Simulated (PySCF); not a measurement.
Gas-phase reaction: 2 GeHCl₃ + Cl₂ = 2 GeCl₄ + 2 H

Energies from PySCF (xtb for GFN2), thermal terms from the rigid-rotor harmonic-oscillator model, ideal gas at 1 bar. † marks an energy on the PBE0/def2-TZVP geometry and frequencies; other levels use their own. MP2 freezes the core. 6-31G* has spherical d functions here. Open shells (unrestricted): H (multiplicity 2); the rest are closed-shell singlets. GFN2 has no spin-polarisation term. B3LYP is the form with VWN-RPA correlation. Ge: all electrons, no relativistic terms. MP2 isn't extrapolated to the basis-set limit; its ΔH°(298 K) is 69.5 kJ in def2-SVP and 99.2 kJ in def2-TZVPP. The harmonic model lacks anharmonicity and excited electronic states, which grow with temperature; levels with a mode under 35 cm⁻¹ are left out.

```csv
level,"ΔE electronic, kJ","ΔH°(298 K), kJ","ΔS°(298 K), J/K","ΔG°(2000 K), kJ"
B3LYP/6-31G*,193,166,46,24
GFN2-xTB,303,282,58,120
HF/def2-TZVP†,77,50,45,-93
MP2/def2-SVP†,97,70,45,-73
PBE/def2-SVP,157,131,47,-11
PBE/def2-TZVP†,182,155,45,12
PBE0/def2-QZVP†,177,149,45,7
PBE0/def2-SVP†,147,120,45,-23
PBE0/def2-TZVP,171,143,45,1
```
ΔH° is lowest at HF/def2-TZVP† and highest at GFN2-xTB. No reference value is set beside these.
